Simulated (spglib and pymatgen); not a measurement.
HfRe₂: hexagonal, a = 5.2555 Å, b = 5.2555 Å, c = 8.6030 Å, α = 90.00°, β = 90.00°, γ = 120.00°.

Q: Compute d for (-1 3 3) and (-1 3 2) and their interplanar angle.

A: d(-1 3 3) = 1.475 Å, d(-1 3 2) = 1.597 Å, angle between normals 9.2°; both lie in the zone [-3 -1 0].

Q: Compute d for (120) and (100) and their interplanar angle.

A: d(120) = 1.720 Å, d(100) = 4.551 Å, angle between normals 40.9°; both lie in the zone [0 0 -1].

Q: Give the spacings of the planes (101) and (2 -1 1) and the angle between them.

A: d(101) = 4.023 Å, d(2 -1 1) = 2.513 Å, angle between normals 29.7°; both lie in the zone [1 1 -1].

The structure is the DFT-relaxed one (GGA, GGA+U or r2SCAN) of Materials Project entry mp-1689. (spglib and pymatgen; tolerance 0.01 Å.)
